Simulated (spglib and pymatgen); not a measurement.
**TmAl₃Ni₂: a form to analyse**

An unreduced description of a crystal follows.

```xyz
18
Lattice="8.8971 0.0000 0.0000 4.4486 7.7051 0.0000 4.4486 7.7051 4.0262" Properties=species:S:1:pos:R:3 pbc="T T T"
Al     6.0791     4.9670     1.0632
Al    11.8521     7.2609     3.0763
Al     8.3034     8.8196     1.0632
Al    12.3276    12.6722     3.0763
Al     8.7278    12.6722     3.0763
Al    13.6519    10.3784     3.0763
Al     9.2034     7.2609     3.0763
Al     7.4035    10.3784     3.0763
Al    12.7520     8.8196     1.0632
Ni     8.1157     6.3596     1.0632
Ni     1.6306     2.1819     1.0632
Ni    10.5277     7.7522     1.0632
Ni     4.0425     3.5745     1.0632
Ni     8.1157     3.5745     1.0632
Ni     4.0425     6.3596     1.0632
Tm     6.0791     7.5355     3.0763
Tm    10.5277    10.1038     3.0763
Tm    10.5277     4.9670     1.0632
```

Question: Determine the space group and list the independent atoms.

Answer: Hexagonal, point group 6/mmm, Pearson symbol hP18; the primitive cell holds 18 atoms. Sites, in one of the equivalent choices of origin:

Space group P6/mmm (No. 191); a = b = 8.8971 Å, c = 4.0262 Å, α = β = 90.00°, γ = 120.00°

| atom | site | symmetry | x | y | z |
|---|---|---|---|---|---|
| Tm | 1a | 6/mmm | 0.0000 | 0.0000 | 0.0000 |
| Tm | 2d | -6m2 | 0.3333 | 0.6667 | 0.5000 |
| Al | 3f | mmm | 0.0000 | 0.5000 | 0.0000 |
| Al | 6k | m2m | 0.2977 | 0.2977 | 0.5000 |
| Ni | 6l | mm2 | 0.1807 | 0.3615 | 0.0000 |

The structure is the DFT-relaxed one (GGA, GGA+U or r2SCAN) of Materials Project entry mp-1190028. Worked out with spglib and pymatgen to 0.01 Å.
